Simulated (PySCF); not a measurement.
Gas-phase reaction: InH3 + C4H6 (butadiene) ⇌ InH + C4H8 (trans-2-butene)

Method: PySCF energies plus ideal-gas RRHO corrections (1 bar). † marks an energy on the PBE0/def2-TZVP geometry and frequencies; other levels use their own. MP2 and CCSD(T) freeze the core. All species are closed-shell singlets. B3LYP is the form with VWN-RPA correlation. In: scalar-relativistic def2 core potential, no spin-orbit coupling. InH3, InH: computed as isolated molecules; such fragments, hydroxides, amides, oligomers or adducts are transient or little studied in the gas. MP2 isn't extrapolated to the basis-set limit; its ΔH°(298 K) is -121.0 kJ in def2-SVP and -126.2 kJ in def2-TZVPP. CCSD(T) isn't extrapolated to the basis-set limit. The harmonic model lacks anharmonicity and excited electronic states, which grow with temperature; levels with a mode under 35 cm⁻¹ are left out. Internal rotation in C4H6 (butadiene), C4H8 (trans-2-butene) is treated as a harmonic vibration of one conformer, which makes the entropy rough.

| level | ΔE electronic, kJ | ΔH°(298 K), kJ | ΔS°(298 K), J/K | ΔG°(800 K), kJ |
|---|---|---|---|---|
| B3LYP/def2-TZVP† | -149 | -125 | -6 | -118 |
| BLYP/def2-TZVP† | -146 | -122 | -6 | -114 |
| CCSD(T)/def2-SVP† | -149 | -124 | -6 | -117 |
| HF/def2-TZVP† | -138 | -114 | -6 | -107 |
| M06-2X/def2-TZVP† | -153 | -129 | -6 | -121 |
| MP2/def2-SVP† | -145 | -121 | -6 | -114 |
| MP2/def2-TZVPP† | -151 | -126 | -6 | -119 |
| PBE/def2-TZVP† | -148 | -123 | -6 | -116 |
| PBE0/def2-TZVP | -151 | -126 | -6 | -119 |
| ωB97M-V/def2-TZVP† | -138 | -114 | -6 | -107 |
| ωB97X-V/def2-TZVP† | -139 | -115 | -6 | -108 |
ΔH° is lowest at M06-2X/def2-TZVP† and highest at ωB97M-V/def2-TZVP†. No reference value is set beside these.
